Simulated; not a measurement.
# Stack of 1T-PtS2 under 1T-PtSSe, upper layer turned by 180° in a perpendicular field, part 2 of 2

What dipole does a perpendicular field induce in the stack of 1T-PtS2 under 1T-PtSSe, upper layer turned by 180°, and does the gap follow? A positive field points along +c.

Plane-wave DFT, PBE-D3(BJ), built-in PAW.

So far. Step 2 (Relaxing the slab): The lattice constant a goes from 3.615 to 3.589 Å.

## 3. Atoms held, field 0, start network

A sawtooth potential applies the field, turning back in the middle of the vacuum. With the dipole correction the typed value is the field outside the slab. The induced dipole is small, so the SCF threshold is tight.

The cell differs from the one that the last finished run ended in (c 45.386 → 25.717 Å).

input.yaml

```yaml
crystal:
  lattice:
    - [3.5891264881, 0.0, 0.0]
    - [-1.794563244, 3.1082747161, 0.0]
    - [0.0, 0.0, 25.716531658]
  atoms:
    - { symbol: S, position: [0.6666666667, 0.3333333333, 0.3499694329] }
    - { symbol: Pt, position: [0.0, 0.0, 0.397393032] }
    - { symbol: S, position: [0.3333333333, 0.6666666667, 0.4442399915] }
    - { symbol: Se, position: [0.6666666667, 0.3333333333, 0.5487492637] }
    - { symbol: Pt, position: [0.3333333333, 0.6666666667, 0.6019179353] }
    - { symbol: S, position: [0.0, 0.0, 0.6500305671] }
kpoints:
  mp_grid: { grid: [18, 18, 1] }
  band_path:
    path: [[0, 0, 0], [0.5, 0, 0], [0.33333333, 0.33333333, 0], [0, 0, 0]]
    npoints: 16
hamiltonian:
  xc: pbe
  dispersion: d3bj
scf:
  occupations: { method: fermi_dirac, width: 0.02585 }
  convergence: { dr2_threshold: 1.0e-10 }
efield:
  axis: 3
  dipole_correction: true
  ramp_position: 0.97
  ramp_width: 0.06
  amplitude: 0
output:
  dos: { projected: true, e_range: [-6, 5] }
  write_potential: true
  write_density: true
  volumetric_format: npy
  elf: true
```

Command:

```bash
dft run input.yaml --threads 2 --pin off --max-ram 3072MiB --backend cpu --events-out ev --progress --plain --runs-dir out
```

Numbers of over 12 decimals in the logs are rounded to 6 here.

What it wrote:

```text
[...]
Crystal: 6 atoms, lattice volume = 286.893 Å³
Basis set: ecut = 420 eV, 5503 PW (Γ)
Bands: 42, of which v1, the nominal top of the filled ones, is band 35 counted from 1 (34 counted from 0)
Symmetry: 6 space group operations
[...]
k-points: 37 of 324 (time reversal used)
[...]
SCF iter   1: F=—  HF=-33225.504321 eV  |F-HF|=—  |Δ(HF+E_count)|=         —  Δρ=2.01e-3  dr2=1.30e-2  ethr=1.77e-3  p=-0.013 e·Å  D=-8.47e-3 V/Å  ΔV_dip=0.22 eV  dr2_dipole=1.36e-3  V_vac-E_F(+/−)=5.45/5.24 eV  ⟨swp⟩=10.8  Hψ=7599  notcnv=0
efield: sawtooth ramp at fractional position 0.9700 (set: `efield.ramp_position`, or a place that a band, a saddle search or an elastic batch's reference lends), width 0.0600; the density the first Hamiltonian is built on has a dipole p = -0.013 e·Å; the dipole correction subtracts the counter field D = -8.47e-3 V/Å, which shifts the + side's vacuum level by +0.22 eV against the − side's; the planar-averaged density in the ramp window peaks in size at 6.7e-6 e/Å³
[...]
SCF iter   2: F=—  HF=-33225.508797 eV  |F-HF|=—  |Δ(HF+E_count)|=   4.48e-3  Δρ=1.19e-3  dr2=8.28e-3  ethr=1.86e-5  p=-0.023 e·Å  D=-1.46e-2 V/Å  ΔV_dip=0.38 eV  dr2_dipole=7.96e-4  V_vac-E_F(+/−)=5.55/5.17 eV  ⟨swp⟩=2.7  Hψ=3301  notcnv=0  defer=81
[...]
SCF iter  13: F=-33225.508746 eV  HF=-33225.508746 eV  |F-HF|=3.64e-11  |Δ(HF+E_count)|=  1.46e-11  Δρ=9.62e-8  dr2=9.15e-11  ethr=1.00e-12  p=-0.024 e·Å  D=-1.50e-2 V/Å  ΔV_dip=0.39 eV  dr2_dipole=1.83e-11  V_vac-E_F(+/−)=5.50/5.11 eV  ⟨swp⟩=11.1  Hψ=4193  notcnv=0
SCF 1 converged in 13 iterations: F = -33225.508746 eV  dr2 = 9.15e-11
[...]
NSCF: frozen V_eff on 49 k-points
efield: sawtooth ramp at fractional position 0.9700 (kept from the solve that this one continues, or follows in the run), width 0.0600; the density the first Hamiltonian is built on has a dipole p = -0.024 e·Å; the dipole correction subtracts the counter field D = -1.50e-2 V/Å, which shifts the + side's vacuum level by +0.39 eV against the − side's; the planar-averaged density in the ramp window peaks in size at 5.8e-6 e/Å³
WARN: The output density's exchange-correlation potential varies sharply where the density is thin. Do not read a vacuum level from v_tot or v_xc, or from such a field of the output density. On a cell that repeats whose density bears no net charge and no dipole along the vacuum's axis use v_es (v_loc + v_h of the components); under efield.dipole_correction with no amplitude use v_es + v_field, which holds any externa [...]
SCF converged after 13 iterations
Free energy (F): -33225.508746 eV
[...]
Internal energy: -33225.508746 eV  (E = F + TS)
E sigma→0 (E₀):  -33225.508746 eV
Fermi energy:    1.388738 eV
Dipole field:    D = -0.015008 V/Å  (p = -0.023795 e·Å, saw-weighted, corrected)
Work function:   Φ+ = 5.4997 eV   Φ− = 5.1138 eV
Levels:          The Fermi level and band energies are counted from a zero that moves with the ramp; work functions are not
[...]
--- Band table (eV; the first three rows and the last of 37) ---
  k-point 0: bands = [... 31 lower, -0.2513, 0.4722, 0.4722, 0.6081, 3.2444, 3.2444, 3.6914, 3.6914, ... 3 higher]
  k-point 1: bands = [... 31 lower, -0.1475, 0.4701, 0.4856, 0.7442, 3.0412, 3.1850, 3.4677, 3.6408, ... 3 higher]
  k-point 2: bands = [... 31 lower, -0.0508, 0.5023, 0.5045, 0.9024, 2.6155, 2.9731, 3.0416, 3.5157, ... 3 higher]
  k-point 36: bands = [... 31 lower, -0.6984, -0.5604, -0.4168, -0.1650, 2.1229, 2.2235, 2.2331, 3.0088, ... 3 higher]
```

It took 56 s on 2 threads of Intel Xeon at 2.70GHz, shared host; peak memory 0.82 GiB; 1.8 min of CPU time.

Reading the cycles: dr2 is the Hartree energy of the density residual (eV), the measure of convergence; HF is the Harris–Foulkes estimate of the energy, which meets the free energy F at convergence.

This step gave:

| Item | Value |
| --- | --- |
| gap on the k-mesh | 0.9524 eV |
| dipole along the normal | -0.02380 e·Å |
| gap along the path | 0.9142 eV |
| smallest direct gap along the path | 1.300 eV |
| step between the vacuum levels | 0.3860 eV |
| ionisation energy, upper face | 5.972 eV |
| electron affinity, upper face | 5.058 eV |
| ionisation energy, lower face | 5.586 eV |
| gap, the smaller of path and mesh | 0.9142 eV |

Running mean over a fixed 2.7 Å (it still follows the layers) of the planar mean; the ramp of the sawtooth is left out. The electron's electrostatic potential energy less the Fermi level by z:

```csv
z (Å),electron's electrostatic potential energy less the Fermi level (eV)
4,5.11
5,5.11
6,5.08
7,4.44
8,0.550
9,-5.80
10,-10.2
11,-8.55
12,-2.66
13,-0.758
14,-4.08
15,-8.81
16,-8.99
17,-3.29
18,2.28
19,5.22
20,5.49
21,5.50
22,5.50
```

The density of states has structure finer than the step of the table below, so its rows give means over 0.2 eV, whole bins alone (the curve runs from -6 to 2.44 eV). Peaks (eV: height): -5.94: 16.8, -5.83: 13.8, -4.62: 13.8, -4.57: 11.4, -3.35: 18.0, -3.05: 12.7, -0.90: 13.5.

Table of density of states by energy, zero at the Fermi level of the run, which the smearing sets inside the gap; means over each step:

energy (eV), density of states (states/eV a cell) and a bar:
```
     -5.8        8.1 ###########################
     -5.6        5.2 #################
     -5.4        4.3 ##############
     -5.2        4.4 ##############
     -5.0        6.3 #####################
     -4.8        6.6 ######################
     -4.6        8.5 ############################
     -4.4        5.5 ##################
     -4.2        4.9 ################
     -4.0        3.4 ###########
     -3.8        2.1 #######
     -3.6        2.6 ########
     -3.4        9.2 ##############################
     -3.2        5.0 ################
     -3.0        9.0 #############################
     -2.8        4.3 ##############
     -2.6        4.2 ##############
     -2.4        5.1 #################
     -2.2        6.4 #####################
     -2.0        6.2 ####################
     -1.8        5.7 ###################
     -1.6        5.7 ###################
     -1.4        5.4 ##################
     -1.2        3.1 ##########
     -1.0        4.2 ##############
     -0.8        2.9 ##########
     -0.6        1.2 ####
     -0.4        0.5 ##
     -0.2        0.0 
      0.0        0.0 
      0.2        0.0 
      0.4        0.2 #
      0.6        4.9 ################
      0.8        4.8 ################
      1.0        4.5 ###############
      1.2        5.4 ##################
      1.4        6.1 ####################
      1.6        4.2 ##############
      1.8        6.9 #######################
      2.0        2.7 #########
      2.2        0.5 ##
```

Projected DOS per atom over height of the atomic layer and energy from the Fermi level. Layers: S Pt S Se Pt S from below.

Ten even steps from '_' (0.00 states/eV) to '@' (3.57 states/eV), each cell a mean:
```
____________
____..==----
::::::::....
::::::......
::::::......
____________
____________
____________
______::..--
..____::..::
==::--..::::
--::--::::::
::--::::::..
..::....==..
..--..::@@..
..@@..__..__
________==__
__==__..==::
::**..::++::
::++::..::..
..::..::--::
::--::::@@--
```
Columns: height of the atomic layer (Å) from 9 to 16.7 (not evenly spaced); rows upwards: energy from the Fermi level (eV) from -5.96 to 2.41.

The electronic bands at the labelled points (eV, zero at the Fermi level of the run, which the smearing sets inside the gap):

```csv
point,band 32,band 33,band 34,band 35,band 36,band 37,band 38,band 39
Γ,-1.64,-0.92,-0.92,-0.78,1.86,1.86,2.30,2.30
halfway,-1.70,-1.22,-1.14,-0.91,0.44,1.18,1.39,1.90
M,-2.74,-2.64,-2.55,-2.24,1.42,1.55,1.86,2.12
halfway,-2.39,-2.18,-1.97,-1.63,0.86,1.22,1.29,1.84
K,-2.09,-1.95,-1.81,-1.55,0.73,0.83,0.84,1.62
halfway,-1.77,-1.49,-1.08,-0.87,0.67,0.83,1.18,1.58
Γ,-1.64,-0.92,-0.92,-0.78,1.86,1.86,2.30,2.30
```

ELF in the ca plane at fractional y = 0.000, with atoms of Pt and S within 0.2 Å of it. It is the smooth field of the valence electrons, not physical close to the nuclei.

Ten even steps from '0' (0.00) to '9' (0.88), each cell a mean:
```
00000000000000000001246776431000000001377349
00000000000000000012234554332100012211268999
00000000000000001245543333454200355542235777
00000000000000013577764224676411577753333221
00000000000000014677764214677511578763333210
00000000000000012456664223566311467653233444
00000000000000000123333443333100134322247899
00000000000000000001235775321000000111378779
00000000000000000001357777531000000000375129
```
Columns run along c (16.0 Å, from fractional 0.06 to 0.68 of the cell), rows up along a (3.6 Å). Atoms in or near the plane, at fractional coordinates: Pt at (0.40, 0.00), S at (0.65, 0.00).

Electrostatic potential energy in the ca plane at fractional y = 0.000, with atoms of Pt and S within 0.2 Å of it. With pseudopotentials it is smooth inside the atoms' cores, unlike the true potential.

Ten even steps from '0' (-40 eV) to '9' (7 eV), each cell a mean:
```
99999999999982000179999999999983011599999999
99999999999986201589999999999987335899999999
99999999999988777888999998888888888999999999
99999999999888888888899988777778899999999999
99999999999888899888899987777778999999999999
99999999999888888888999988888788899999999999
99999999999987534789999999998888667899999999
99999999999984000279999999999985102799999999
99999999999971000069999999999972121599999999
```
Columns run along c (16.0 Å, from fractional 0.19 to 0.81 of the cell; values clipped at the 3rd and 97th percentile), rows up along a (3.6 Å). Atoms in or near the plane, at fractional coordinates: Pt at (0.40, 0.00), S at (0.65, 0.00).

Valence density in the ca plane at fractional y = 0.000, with atoms of Pt and S within 0.2 Å of it. It is the smooth field of the valence electrons, not physical close to the nuclei.

Ten steps, logarithmic in the rise over the least value, from '0' (0 e/Å³) to '9' (11 e/Å³), each cell a mean:
```
00000000000000000001248998521000000011245445
00000000000000000001235776421000011112234444
00000000000000000012233343322100122222333332
00000000000000000012332222332111123333432211
00000000000000000012332222332211233444432210
00000000000000000012233333322111123333333221
00000000000000000011234554321100111222233443
00000000000000000001247887421000001111234554
00000000000000000001258998621000000001244335
```
Columns run along c (16.0 Å, from fractional 0.06 to 0.68 of the cell), rows up along a (3.6 Å). Atoms in or near the plane, at fractional coordinates: Pt at (0.40, 0.00), S at (0.65, 0.00).

The gap is 0.91 eV, with the valence edge 5.97 eV and the conduction edge 5.06 eV under the upper vacuum level. Spin-orbit coupling, left out in this run, matters for the bands of elements this heavy.

## 4. Atoms held, field 0.1 V/Å

Edit input.yaml of step 3 so:

```diff
@@ -26,7 +26,6 @@
   dipole_correction: true
-  ramp_position: 0.97
-  ramp_width: 0.06
-  amplitude: 0
+  ramp_position: 0.9514
+  ramp_width: 0.0972
+  amplitude: 0.1
 output:
-  dos: { projected: true, e_range: [-6, 5] }
   write_potential: true
@@ -34,2 +33 @@
   volumetric_format: npy
-  elf: true
```

What it wrote:

```text
[...]
Crystal: 6 atoms, lattice volume = 286.893 Å³
Basis set: ecut = 420 eV, 5503 PW (Γ)
Bands: 42, of which v1, the nominal top of the filled ones, is band 35 counted from 1 (34 counted from 0)
Symmetry: 6 space group operations
[...]
k-points: 37 of 324 (time reversal used)
[...]
k-point 0: bands = [... 31 lower, -0.2730, 0.4932, 0.4932, 0.6135, 3.2255, 3.2255, 3.7093, 3.7093, ... 3 higher]
  k-point 1: bands = [... 31 lower, -0.1678, 0.4929, 0.5066, 0.7489, 3.0227, 3.1665, 3.4852, 3.6583, ... 3 higher]
  k-point 2: bands = [... 31 lower, -0.0757, 0.5253, 0.5283, 0.9055, 2.5967, 2.9910, 3.0238, 3.5325, ... 3 higher]
  k-point 36: bands = [... 31 lower, -0.7132, -0.5762, -0.4098, -0.1410, 2.1161, 2.2077, 2.2431, 3.0195, ... 3 higher]
[key lines of the parts left out:]
SCF converged after 16 iterations
Free energy (F): -33225.509228 eV
Fermi energy:    1.385660 eV
Dipole field:    D = 0.021094 V/Å  (p = 0.033444 e·Å, saw-weighted, corrected)
```

Elapsed: 56 s, on 2 threads; peak memory 0.8 GiB; 1.8 min of CPU time.

The dipole is 0.0334 e·Å, 0.0572 e·Å from its value without field, and the gap 0.904 eV.

## 5. Single point, field -0.1 V/Å

Edit input.yaml of step 4 so:

```diff
@@ -28,3 +28,3 @@
   ramp_width: 0.0972
-  amplitude: 0.1
+  amplitude: -0.1
 output:
```

What it wrote:

```text
[...]
Crystal: 6 atoms, lattice volume = 286.893 Å³
Basis set: ecut = 420 eV, 5503 PW (Γ)
Bands: 42, of which v1, the nominal top of the filled ones, is band 35 counted from 1 (34 counted from 0)
Symmetry: 6 space group operations
[...]
k-points: 37 of 324 (time reversal used)
[...]
k-point 0: bands = [... 31 lower, -0.2301, 0.4501, 0.4501, 0.6025, 3.2621, 3.2621, 3.6732, 3.6732, ... 3 higher]
  k-point 1: bands = [... 31 lower, -0.1268, 0.4465, 0.4636, 0.7391, 3.0583, 3.2023, 3.4501, 3.6230, ... 3 higher]
  k-point 2: bands = [... 31 lower, -0.0263, 0.4755, 0.4827, 0.8988, 2.6329, 2.9550, 3.0579, 3.4987, ... 3 higher]
  k-point 36: bands = [... 31 lower, -0.6869, -0.5450, -0.4219, -0.1901, 2.1281, 2.2028, 2.2580, 2.9981, ... 3 higher]
[key lines of the parts left out:]
SCF converged after 16 iterations
Free energy (F): -33225.513985 eV
Fermi energy:    1.390746 eV
Dipole field:    D = -0.051089 V/Å  (p = -0.081000 e·Å, saw-weighted, corrected)
```

Wall time 56 s (2 threads); peak memory 0.8 GiB.

The dipole is -0.0810 e·Å, -0.0572 e·Å from its value without field, and the gap 0.924 eV.

## 6. Response, atoms held

This step: plane-wave DFT, PBE-D3(BJ), built-in PAW; response to a field along the normal, atoms held.

The dipoles give the slope, and the difference of two potentials shows where the field is screened.

Numbers from this step:

- equivalent conductor thickness p/(ε₀AE): 9.281 Å
- distance between the outer atoms: 7.717 Å

The dipole of the cell by applied field:

```csv
applied field (V/Å),dipole of the cell (e·Å)
-0.1000,-0.081
0.0000,-0.0238
0.1000,0.0334
```

Local field over the applied field, running mean. From the potentials at -0.1 and 0.1 V/Å; running mean over 2.8 Å. Local field over applied field against z:

```csv
z (Å),local field over applied field
4.5,0.999
5.0,0.996
5.5,0.987
6.0,0.965
6.5,0.912
7.0,0.811
7.5,0.669
8.0,0.507
8.5,0.343
9.0,0.199
9.5,0.0940
10.0,0.0415
10.5,0.0341
11.0,0.0577
11.5,0.0938
12.0,0.123
12.5,0.139
13.0,0.135
13.5,0.112
14.0,0.0782
14.5,0.0440
15.0,0.0201
15.5,0.0218
16.0,0.0596
16.5,0.146
17.0,0.276
17.5,0.433
18.0,0.599
18.5,0.751
19.0,0.874
19.5,0.947
20.0,0.980
20.5,0.993
21.0,0.998
21.5,0.999
```

Electrons, planar mean, per unit field. Induced electron density against z:

z (Å), induced electron density (e/Å³ per V/Å) and a bar from the least value:
```
      4.5    0.00000 ###############
      5.0    0.00001 ###############
      5.5    0.00005 ###############
      6.0    0.00013 ###############
      6.5    0.00037 ################
      7.0    0.00096 ###################
      7.5    0.00217 ########################
      8.0    0.00337 ##############################
      8.5    0.00221 #########################
      9.0    0.00137 #####################
      9.5    0.00035 ################
     10.0    0.00002 ###############
     10.5   -0.00002 ###############
     11.0   -0.00031 #############
     11.5   -0.00081 ###########
     12.0   -0.00080 ###########
     12.5   -0.00042 #############
     13.0    0.00067 ##################
     13.5    0.00077 ##################
     14.0    0.00087 ###################
     14.5    0.00035 ################
     15.0   -0.00032 #############
     15.5   -0.00016 ##############
     16.0    0.00021 ################
     16.5   -0.00109 ##########
     17.0   -0.00152 ########
     17.5   -0.00321 
     18.0   -0.00283 ##
     18.5   -0.00140 ########
     19.0   -0.00057 ############
     19.5   -0.00021 ##############
     20.0   -0.00007 ##############
     20.5   -0.00003 ###############
     21.0   -0.00001 ###############
     21.5    0.00000 ###############
```

The smaller of the gaps on the path and on the k-mesh, counted as 0 under 0.03 eV. Table of gap by applied field:

```csv
applied field (V/Å),gap (eV)
-0.1000,0.923
0.0000,0.914
0.1000,0.904
```

By hand: between -0.1 and 0.1 V/Å the dipole changes by 0.1144 e·Å, a slope of 0.5722 e·Å²/V. A perfect conductor of thickness t has p = ε₀AEt, so t = 180.95 × 0.5722 / 11.156 = 9.28 Å (e/ε₀ = 180.95 V·Å, A in Å²).

The induced dipole is that of a conductor 9.28 Å thick.

## 7. Summary of results

```
gap without field                          : 0.914 eV
ionisation energy, upper face              : 5.97 eV
electron affinity, upper face              : 5.06 eV
step between the vacuum levels             : 0.386 eV
equivalent conductor thickness, atoms held : 9.28 Å
```

What this shows: The induced dipole equals that of a perfect conductor 9.28 Å thick, while the outer atoms lie 7.72 Å apart; an out-of-plane ε follows only once a thickness t is chosen, by 1 − 1/ε = 9.28 Å / t. The two faces differ: the vacuum level above lies 0.39 eV higher than the one below. The gap goes from 0.91 eV to 0.92 eV at -0.1 V/Å. Semilocal functionals give gaps that are too small, and excitons are not included. Spin-orbit coupling is left out, which matters for the bands of elements this heavy.

[Logs are printed without paths, hosts, clocks, repeated set-up lines and the standing remarks that a program may print on its own settings, such as how far it seeks lower states.]

[Hosts, paths, dates, database ids (printed as entryN), source tags and the programs' standing remarks are cut or masked in the printed files.]

[Maps of the electrostatic potential energy from the program leave out the sawtooth potential of an applied field or a dipole correction, so their vacuum need not be flat; planar profiles and work functions include it.]

[The density of states shown here was stored with 400 of the rows of the run's finer table, so its peaks can read low, often by over a quarter, or be missed, and its means over a window can be off by a tenth or more.]
